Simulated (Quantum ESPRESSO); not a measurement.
Input and output of a self-consistent single point for AlCo (P1, 2 atoms in the cell) (Quantum ESPRESSO).

Level of theory: PBE, PSlibrary PAW (PBE) pseudopotentials (plane waves; Quantum ESPRESSO).

```
AlCo
1.0
    2.81940     0.00000     0.00000
    0.00000     2.81940     0.00000
    0.00000     0.00000     2.81940
Al Co
1 1
Direct
  0.00450   0.99954   0.99619
  0.49550   0.50046   0.50381
```

Reference input (self-consistent single point, DFT, PBE, plane waves, PSlibrary PAW (PBE) pseudopotentials): ecutwfc = 50 Ry; ecutrho = 300 Ry; occupations = smearing; smearing = mp; degauss = 0.019992 Ry; potentials = {Al: Al.pbe-n-kjpaw_psl.1.0.0.UPF, Co: Co.pbe-n-kjpaw_psl.1.0.0.UPF}; K_POINTS = automatic 8 8 8 0 0 0; conv_thr = 1e-10 Ry; mixing_beta = 0.7. This run's input differs from it in these lines:

```diff
@@ -34,3 +34,3 @@
 K_POINTS automatic
-8 8 8  0 0 0
+15 15 15  0 0 0
```

Output, abridged:

```
     file Al.pbe-n-kjpaw_psl.1.0.0.UPF: wavefunction(s)  3S 3P renormalized
     file Co.pbe-n-kjpaw_psl.1.0.0.UPF: wavefunction(s)  4S 3D renormalized
     G-vector sticks info
     --------------------
     sticks:   dense  smooth     PW     G-vecs:    dense   smooth      PW
     Sum         673     437    145                13205     7123    1357

   [... lines left out ...]
    -0.0000  -0.0000

          k = 0.3333-0.2000 0.4000 (   907 PWs)   bands (ev):

     6.5455   8.9157   9.5601  10.7111  11.3461  11.6412  13.6478  16.3790
    19.0203  20.0147

     occupation numbers
     1.0000   1.0000   1.0000   1.0000   1.0000   1.0000  -0.0000  -0.0000
    -0.0000  -0.0000

          k =-0.3333 0.2000 0.4000 (   907 PWs)   bands (ev):

     6.5457   8.9158   9.5601  10.7106  11.3458  11.6410  13.6482  16.3811
    19.0156  20.0183

     occupation numbers
     1.0000   1.0000   1.0000   1.0000   1.0000   1.0000  -0.0000  -0.0000
    -0.0000  -0.0000

   [... 320 blocks of this kind left out ...]

     the Fermi energy is    12.7530 ev

!    total energy              =    -201.64622237 Ry
     estimated scf accuracy    <          1.4E-12 Ry
     smearing contrib. (-TS)   =       0.00018523 Ry
     internal energy E=F+TS    =    -201.64640760 Ry

     The total energy is F=E-TS. E is the sum of the following terms:
     one-electron contribution =      -7.54925260 Ry
     hartree contribution      =      18.66024643 Ry
     xc contribution           =     -35.47200542 Ry
     ewald contribution        =     -56.05319813 Ry
     one-center paw contrib.   =    -121.23219788 Ry
      -> PAW hartree energy AE =      66.29949666 Ry
      -> PAW hartree energy PS =     -66.13272823 Ry
      -> PAW xc energy AE      =    -156.57543726 Ry
      -> PAW xc energy PS      =      35.17647095 Ry
      -> total E_H with PAW    =      18.82701486 Ry
      -> total E_XC with PAW   =    -156.87097173 Ry

     convergence has been achieved in  11 iterations

     Forces acting on atoms (cartesian axes, Ry/au):

     atom    1 type  1   force =    -0.00829648    0.00085128    0.00702166
     atom    2 type  2   force =     0.00829648   -0.00085128   -0.00702166

     Total force =     0.015418     Total SCF correction =     0.000000

          total   stress  (Ry/bohr**3)                   (kbar)     P=       62.89
   0.00042615  -0.00000088  -0.00000722           62.69       -0.13       -1.06
  -0.00000088   0.00042938   0.00000074           -0.13       63.16        0.11
  -0.00000722   0.00000074   0.00042707           -1.06        0.11       62.82

   JOB DONE.
```

The run converged in 11 iterations. Against the reference run the free energy drops by 2.5 meV/atom, the pressure goes from 6.40 to 6.29 GPa and the largest force stays at 0.280 eV/Å.

The starting cell comes from a database of computed structures (which also holds hypothetical and non-ambient phases and stackings), without a prior relaxation at this level. Its atoms were displaced at random from the sites of space group no. 221. Spin polarisation is off. With a pressure of about 6 GPa the cell is away from its equilibrium volume at this level.

Cost on one core of a shared machine: roughly 2 min.
